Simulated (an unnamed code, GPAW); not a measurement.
# Atomic orbitals against plane waves on 10 relaxed junctions

How near do orbital bases of three sizes come to a plane-wave transmission?

How it was computed: GPAW 26.7.0 in a basis of numerical atomic orbitals with PAW setups; lead and junction are solved self-consistently in repeated cells 9 Å or more across, their Hamiltonian and overlap matrices go into Green's functions with semi-infinite leads (ASE), and T is the Landauer transmission at zero bias, at the junction cell's Fermi level, for one spin or as the mean of both where a run is spin-polarised. The reference is the unnamed code (plane waves, PAW datasets, transmission by matching layers) on the same cell, meshes and smearing; PBE throughout. sz: one function a shell; szp: with polarisation; dzp: two functions a shell with polarisation. All levels use the geometry relaxed with plane waves.

The runs side by side:

| junction | T, plane waves | dzp | szp | sz |
| --- | --- | --- | --- | --- |
| Sn chain with an H atom bridging one bond (rebuilt) | 1.9 | 1.9 | 1.89 | 1.88 |
| biphenyl-4,4'-dithiol between two Ir chains (rebuilt) | 0.793 | 0.755 | 0.792 | 0.728 |
| 1,4-phenylene between two Ir chains (rebuilt) | 0.764 | 0.892 | 0.826 | 0.787 |
| ethane-1,2-dithiol between two Pd chains (rebuilt) | 0.742 | 0.682 | 0.879 | 0.728 |
| CN in line between two Al chains (rebuilt) | 0.739 | 0.769 | 0.807 | 0.815 |
| hydroquinonedithiol between two Pt chains (rebuilt) | 0.336 | 0.305 | 0.255 | 0.277 |
| ethane-1,2-dithiol between two Al chains (rebuilt) | 0.0033 | 0.00225 | 0.00296 | 0.00356 |
| propane-1,3-diamine between two Au chains (rebuilt) (short lead) | 0.00177 | 0.00209 | 0.00181 | 0.00199 |
| propane-1,3-dithiol between two Al chains (rebuilt) (short lead) | 2.5e−04 | 3.0e−04 | 4.1e−04 | 4.9e−04 |
| Na chain with one Pt atom in line (rebuilt) | 1.4e−04 | 1.3e−04 | 9.0e−05 | 8.7e−05 |

**Reading.** Within 10 % of the plane-wave T lie 6 of 10 junctions in dzp, 5 of 10 junctions in szp and 5 of 10 junctions in sz. The median miss is 8.7 % (dzp), 9.8 % (szp) and 9.2 % (sz). The dzp basis is farthest off for ethane-1,2-dithiol between two Al chains (rebuilt) (0.00225 against 0.0033). The median miss doesn't fall at each step of the basis: errors of level position can cancel at one energy. For the 4 junctions with T under 0.1 dzp misses by a median 18 %, for the others by 6 %.

What the numbers leave out: The two programs also differ in their PAW data, so part of each miss isn't the basis. T at one energy is a hard test where a resonance or band edge lies near. Spin-orbit coupling is left out, which matters for the heavier atoms here. Junctions whose dzp lead is shut at the Fermi level or whose end layer misses the lead by over 0.25 eV were left out, as were those with T under 1e-4 or a step of over 50 meV between the plane-wave lead's periods. Short lead: that step is over 25 meV, more than the program accepts, so the reference itself is in doubt. Rebuilt: atoms moved over 0.6 Å on relaxing, so the name is that of the start and the chain may have broken.

Measured cost of this study's runs, whether or not they are used above:

| program | run | level | formula | atoms | k-mesh | cutoff | hardware | runs | wall time |
| --- | --- | --- | --- | --- | --- | --- | --- | --- | --- |
| unnamed code | SCF and transmission | PBE | Sn12H; Al7H2CS | 13 to 22 | 1×1×2 to 1×1×3 | 420 eV | 4 threads of Intel Xeon Platinum 8488C (Sapphire Rapids), shared host | 2 | 56 to 64 s each |
| unnamed code | SCF and transmission | PBE | H4Ir8C6S | 38 | 1×1×2 | 420 eV | 4 threads of Arm Neoverse N1, shared host | 1 | 8.6 h |
| unnamed code | SCF and transmission | PBE | various | 16 to 30 | 1×1×2 | 420 eV | 4 threads of Arm Neoverse V1, shared host | 5 | 44 s to 3.3 h each |
| unnamed code | SCF and transmission | PBE | H10Au12C3N2 | 27 | 1×1×2 | 420 eV | 4 threads of Intel Xeon Platinum 8375C at 2.90GHz (Ice Lake), shared host | 1 | 1.9 min |
| unnamed code | SCF and transmission | PBE | Na14Pt | 15 | 1×1×2 | 420 eV | 4 threads of Arm Neoverse V1, overloaded host | 1 | 2.9 min |
